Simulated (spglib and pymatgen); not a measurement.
Total pair distribution g(r) of the ideal crystal, all pairs weighted alike, broadened by a Gaussian of σ = 0.08 Å:

(r (Å), g(r)): (1.5, 0.00); (1.6, 0.03); (1.7, 0.56); (1.8, 2.39); (1.9, 2.15); (2.0, 0.41); (2.1, 0.02); (2.2, 0.00); (2.3, 0.00); (2.4, 0.08); (2.5, 1.04); (2.6, 2.85); (2.7, 2.33); (2.8, 1.32); (2.9, 0.34); (3.0, 0.02); (3.1, 0.15); (3.2, 1.59); (3.3, 3.46); (3.4, 1.58); (3.5, 0.17); (3.6, 0.17); (3.7, 0.37); (3.8, 0.60); (3.9, 1.88); (4.0, 2.33); (4.1, 0.86); (4.2, 0.08); (4.3, 0.00); (4.4, 0.02); (4.5, 0.29); (4.6, 1.15); (4.7, 1.39); (4.8, 0.68); (4.9, 0.99); (5.0, 1.48); (5.1, 0.57); (5.2, 0.80); (5.3, 2.01); (5.4, 1.86); (5.5, 0.80); (5.6, 1.22); (5.7, 2.35); (5.8, 1.09); (5.9, 0.30); (6.0, 0.87)

Q: Pick the candidate that matches the pair distribution.
A. Cs2CaF4, I4/mmm (No. 139), a = b = 4.4985 Å, c = 14.8330 Å, α = β = γ = 90.00°
B. CsCdF3, Pm-3m (No. 221), a = b = c = 4.4868 Å, α = β = γ = 90.00°
C. Cs3CoF6, Fm-3m (No. 225), a = b = c = 9.2519 Å, α = β = γ = 90.00°
D. CsSrF3, Pm-3m (No. 221), a = b = c = 4.7633 Å, α = β = γ = 90.00°

A: C, Cs3CoF6, Fm-3m (No. 225), a = b = c = 9.2519 Å, α = β = γ = 90.00°

Other candidates: CsSrF3, DFT-relaxed, Materials Project mp-8397; CsCdF3, DFT-relaxed, Materials Project mp-8399; Cs2CaF4, DFT-relaxed, Materials Project mp-15157.

Coordinates from mp-1206497 of the Materials Project (computed, not measured). (spglib and pymatgen; tolerance 0.01 Å.)
